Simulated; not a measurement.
An input for the program (MoS2 (P6_3/mmc)):

```yaml
crystal:
  lattice:
    - [3.169, 0.0, 0.0]
    - [-1.5845, 2.7444345046, 0.0]
    - [0.0, 0.0, 12.324]
  atoms:
    - { symbol: Mo, position: [0.3333333333, 0.6666666667, 0.25] }
    - { symbol: Mo, position: [0.6666666667, 0.3333333333, 0.75] }
    - { symbol: S, position: [0.3333333333, 0.6666666667, 0.623] }
    - { symbol: S, position: [0.6666666667, 0.3333333333, 0.123] }
    - { symbol: S, position: [0.3333333333, 0.6666666667, 0.877] }
    - { symbol: S, position: [0.6666666667, 0.3333333333, 0.377] }
kpoints:
  mp_grid: { grid: [12, 12, 4] }
hamiltonian:
  xc: pbe
scf:
  occupations: { method: fixed }
gw:
  n_empty_bands: 113
  ecut_chi: 100
  qp_bands: [v1, c1]
  qp_kpoints: []
  bse:
    transition_bands: [v1, c1]
    qp_source: scissors
    scissors: 0.0
    spin: singlet
    broadening: 0.2
    e_max: 4
    de: 0.2
    n_excitons: 2
```

The database entry behind the starting cell differs from later determinations by our own check (about 0.3 % long), so it need not match the best structure at ambient conditions.

```sh
dft run input.yaml --threads 3 --pin off --max-ram 92160MiB --backend cuda --events-out ev --progress --plain --runs-dir out --devices 1 --max-vram 13GiB  # rebuilt from the run's record
```

**Question.** Estimate wall time and host memory on 1 × NVIDIA H100 80GB HBM3 (shared by 6 runs) with 3 threads of AMD EPYC 7R13 (Zen 3), shared host.

It took 1.8 min; on shared hardware allow 54 s to 3.6 min. Peak host memory was 2.6 GiB. The sizes that set the cost: 2081 plane waves a state, 57 irreducible k points, 139 bands summed, 255 plane waves in the screening, 1021 rows in the electron-hole matrix and 6 SCF cycles.

The kernel grows as the square of the matrix size, and full diagonalisation as its cube.

[Paths, hosts, dates, memory and timing lines, banners, echoed tables and standing remarks are left out of the program output.]

[Logs are printed without paths, hosts, clocks, repeated set-up lines and the standing remarks that a program may print on its own settings, such as how far it seeks lower states.]

[Runs of the session that timed out or met a known fault of the program may be left out.]

[Cells called generated may have been cut or substituted from an entry of the Crystallography Open Database or the Materials Project.]

[Hosts, paths, dates, database ids (printed as entryN), source tags and the programs' standing remarks are cut or masked in the printed files.]
